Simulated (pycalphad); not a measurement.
Source of the numbers: pycalphad with the COST 507 light-alloy database (1999); pressure 1 atm. The database dates from 1999; later assessments differ in places, in temperatures and in the compounds included. Amounts are mole fractions of atoms.

**Question.** Give the equilibrium state of Mg-17.67Cu-10Al (wt.%) at 227 °C.

**Answer.** 
```
T = 500.00 K, P = 101325 Pa, N = 1 mol of atoms
G = -22109 J/mol, H = 951 J/mol, S = 46.12 J/(mol K)  (SER reference)
chemical potentials (J/mol): Mg -17820, Cu -60785, Al -27538
phase             fraction      x(Mg)      x(Cu)      x(Al)
HCP_A3              0.7382     0.9924   1.81e-07     0.0076
LAVES_C36           0.2348     0.3334     0.3051     0.3616
QPHASE              0.0270     0.3750     0.1875     0.4375
```

**Question.** Give the equilibrium state of Mg-17.67Cu-10Al (wt.%) at 452 °C.

**Answer.** hcp, fraction 0.762, with 0.01 Cu, 3.0 Al wt.%; LAVES_C36, fraction 0.238, with 54.1 Cu, 24.5 Al wt.%.

Database names, with the compositions (at.%) that they take in these runs: LAVES_C36: Al 34-36 Mg 33 Cu 30-32; QPHASE: Al 44 Mg 38 Cu 19. HCP_A3 is hcp.
